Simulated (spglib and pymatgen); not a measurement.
**RbAu(IO3)4 in C2**

```cif
data_Au2I8O24Rb2
_chemical_formula_sum 'Rb2 Au2 I8 O24'
_space_group_name_H-M_alt 'C2'
_space_group_IT_number 5
_space_group_name_Hall 'C 2y'
_cell_length_a 13.92104
_cell_length_b 5.73844
_cell_length_c 8.58585
_cell_angle_alpha 90.000
_cell_angle_beta 109.082
_cell_angle_gamma 90.000
loop_
_atom_site_label
_atom_site_type_symbol
_atom_site_symmetry_multiplicity
_atom_site_Wyckoff_symbol
_atom_site_fract_x
_atom_site_fract_y
_atom_site_fract_z
_atom_site_occupancy
Rb1 Rb 2 a 0.00000 0.04250 0.00000 1
Au1 Au 2 b 0.50000 0.73010 0.50000 1
I1 I 4 c 0.32010 0.97080 0.16630 1
I2 I 4 c 0.15090 0.53060 0.34500 1
O1 O 4 c 0.09860 0.20890 0.73040 1
O2 O 4 c 0.20340 0.87950 0.19870 1
O3 O 4 c 0.19880 0.34460 0.03650 1
O4 O 4 c 0.02790 0.59890 0.19700 1
O5 O 4 c 0.35120 0.19060 0.47310 1
O6 O 4 c 0.11800 0.22750 0.41020 1
```

Problem. Decompose the zone-centre vibrations into irreducible representations and say which are IR or Raman active.

Solution. Point group 2, 18 atoms in the primitive cell, 54 modes. Γ = 26A + 28B. Acoustic: A + 2B. IR active: 25A + 26B. Raman active: 25A + 26B. Silent: none. (Labels as in phonopy's character tables, standard setting.)

Structure: Materials Project mp-1188141, relaxed with DFT. Worked out with spglib and pymatgen to 0.01 Å.
